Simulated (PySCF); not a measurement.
Gas-phase reaction: 2 (CH3)2S + 3 C2H4O (ethylene oxide) ⇌ CS2 + 3 CH2 + 3 C2H5OH

Method: PySCF energies plus ideal-gas RRHO corrections (1 bar). † marks an energy on the PBE0/def2-TZVP geometry and frequencies. MP2 and CCSD(T) freeze the core. Open shells (unrestricted): CH2 (multiplicity 3); the rest are closed-shell singlets. MP2 isn't extrapolated to the basis-set limit. CCSD(T) isn't extrapolated to the basis-set limit.

MP2/def2-SVP† gives ΔH°(298 K) = 733 kJ.

### Question
What do ωB97M-V/def2-TZVP†, CCSD(T)/def2-TZVPP†, LDA/def2-TZVP† give?

### Answer
ωB97M-V/def2-TZVP†: 858 kJ; CCSD(T)/def2-TZVPP†: 780 kJ; LDA/def2-TZVP†: 1035 kJ. For scale, ΔH°(298 K) is 733 kJ at this level, 858 kJ at ωB97M-V/def2-TZVP†, and runs from 420 to 1459 kJ over the 20 levels computed.
